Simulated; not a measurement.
System: C$_{4}$H$_{5}$FO, net charge 0, singlet state. SMILES: C1(F)=CCOC1
Coordinates optimised at B3LYP-D3(BJ)/def2-TZVP:
```
C
C 1 1.3194
F 1 1.3372 2 127.76
H 2 1.0784 1 127.20 3 0.00
C 1 1.4945 2 112.67 4 -180.00
H 5 1.0970 1 112.10 2 -119.16
H 5 1.0970 6 108.01 1 123.99
O 5 1.4224 6 110.58 7 121.13
C 8 1.4397 5 110.58 6 120.21
H 9 1.0961 8 109.05 5 -121.26
H 9 1.0961 10 107.80 8 118.26
```

Property: atomisation energy (electronic, to ground-state atoms), in eV. Cores are frozen in the correlated levels unless marked. UHF or UKS for open shells. Spin-orbit coupling is left out. No relativistic terms. The coupled-cluster limit lacks core correlation, which all-electron functionals hold. CBS marks a two-point X^-3 extrapolation of the correlation energy; Hartree-Fock from the larger set. [CCSD(T)-MP2]/basis is that difference in the basis named.

```
level                                                          program  atomisation energy (eV)  minus last row
-------------------------------------------------------------  -------  -----------------------  --------------
HF/6-31G*                                                      unnamed                    34.54          -14.14
HF/cc-pVDZ                                                     unnamed                    33.93          -14.75
PBE0/def2-TZVP                                                 unnamed                    49.10            0.42
MP2/STO-3G                                                     unnamed                    46.03           -2.65
CCSD/6-31G*                                                    unnamed                    44.31           -4.37
RI-MP2/CBS(aug-cc-pVTZ,aug-cc-pVQZ)+[CCSD(T)-MP2]/aug-cc-pVDZ  unnamed                    48.60           -0.08
RI-MP2/CBS(cc-pVTZ,cc-pVQZ)+[CCSD(T)-MP2]/cc-pVTZ              unnamed                    48.68            0.00
```
